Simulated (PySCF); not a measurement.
Gas-phase reaction: 2 GeH₃Cl + Cl₂ → 2 GeCl₂ + 6 H

Energies from PySCF, thermal terms from the rigid-rotor harmonic-oscillator model, ideal gas at 1 bar. † marks an energy on the PBE0/def2-TZVP geometry and frequencies. Open shells (unrestricted): H (multiplicity 2); the rest are closed-shell singlets. Ge: all electrons, no relativistic terms.

PBE0/def2-SVP† gives ΔH°(298 K) = 1039 kJ.

Problem. What do r2SCAN/def2-TZVP†, LDA/def2-TZVP†, PBE/def2-TZVP† give?

Solution. r2SCAN/def2-TZVP†: 1081 kJ; LDA/def2-TZVP†: 1201 kJ; PBE/def2-TZVP†: 1024 kJ. For scale, ΔH°(298 K) is 1039 kJ at this level, 1087 kJ at ωB97M-V/def2-TZVP†, and runs from 790 to 1201 kJ over the 20 levels computed.
